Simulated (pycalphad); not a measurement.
CALPHAD calculation (pycalphad, COST 507 light-alloy database (1999)), 1 atm. The data set is of 1999 and partly superseded. Phase fractions are per mole of atoms.

Give the equilibrium state of Al-0.9091Zn-0.9556Sn (wt.%) at 227 °C.


```
T = 500.00 K, P = 101325 Pa, N = 1 mol of atoms
G = -15686 J/mol, H = 5267 J/mol, S = 41.91 J/(mol K)  (SER reference)
chemical potentials (J/mol): Al -15594, Zn -32974, Sn -27227
phase             fraction      x(Al)      x(Zn)      x(Sn)
FCC_A1              0.9978     0.9962     0.0038   3.74e-05
LIQUID              0.0022     0.0188     0.0100     0.9713
```

Give the equilibrium state of Al-0.9091Zn-0.9556Sn (wt.%) at 107 °C.

FCC_A1, fraction 0.998, with 0.92 Zn, <0.01 Sn wt.%; BCT_A5, fraction 0.002, with 0.04 Zn, 99.93 Sn wt.%.

FCC_A1 is fcc; BCT_A5 is bct (Sn).
